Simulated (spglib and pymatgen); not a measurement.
## LaMgNi4 structure problem

```
CELL_PARAMETERS angstrom
      0.00000     3.53668     3.53668
      3.53668     0.00000     3.53668
      3.53668     3.53668     0.00000
ATOMIC_POSITIONS crystal
  La 0.00000 0.00000 0.00000
  Mg 0.75000 0.75000 0.75000
  Ni 0.37678 0.86966 0.37678
  Ni 0.37678 0.37678 0.86966
  Ni 0.37678 0.37678 0.37678
  Ni 0.86966 0.37678 0.37678
```

Q: Convert this structure to an XYZ file.

A: 
```xyz
6
Lattice="0.0000 3.5367 3.5367 3.5367 0.0000 3.5367 3.5367 3.5367 0.0000" Properties=species:S:1:pos:R:3 pbc="T T T"
La     0.0000     0.0000     0.0000
Mg     5.3050     5.3050     5.3050
Ni     4.4083     2.6651     4.4083
Ni     4.4083     4.4083     2.6651
Ni     2.6651     2.6651     2.6651
Ni     2.6651     4.4083     4.4083
```

Coordinates from mp-3289 of the Materials Project (computed, not measured). By spglib and pymatgen, symprec 0.01 Å.
